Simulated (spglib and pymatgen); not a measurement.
```cif
data_Ge8I32
_chemical_formula_sum 'Ge8 I32'
_space_group_name_H-M_alt 'Pa-3'
_space_group_IT_number 205
_space_group_name_Hall '-P 2ac 2ab 3'
_cell_length_a 12.29993
_cell_length_b 12.29993
_cell_length_c 12.29993
_cell_angle_alpha 90.000
_cell_angle_beta 90.000
_cell_angle_gamma 90.000
loop_
_atom_site_label
_atom_site_type_symbol
_atom_site_symmetry_multiplicity
_atom_site_Wyckoff_symbol
_atom_site_fract_x
_atom_site_fract_y
_atom_site_fract_z
_atom_site_occupancy
Ge1 Ge 8 c 0.13082 0.13082 0.13082 1
I1 I 8 c 0.24873 0.24873 0.24873 1
I2 I 24 d 0.00512 0.25011 0.02065 1
```

Can this crystal be polar, piezoelectric or chiral, and how many independent tensor components has it?


| Property | Result |
|---|---|
| Point group | m-3 |
| Centre of inversion | yes |
| Chiral (Sohncke) group | no |
| Spontaneous polarisation | forbidden |
| Dielectric tensor | 1 independent; non-zero ε11, ε22, ε33 |
| Piezoelectric tensor | all zero |
| Elastic tensor | 3 independent; non-zero C11, C12, C13, C22, C23, C33, C44, C55, C66 |

(Cartesian frame: a along x, b in the xy plane; Voigt indices.)

Coordinates from mp-23266 of the Materials Project (computed, not measured). By spglib and pymatgen, symprec 0.01 Å.
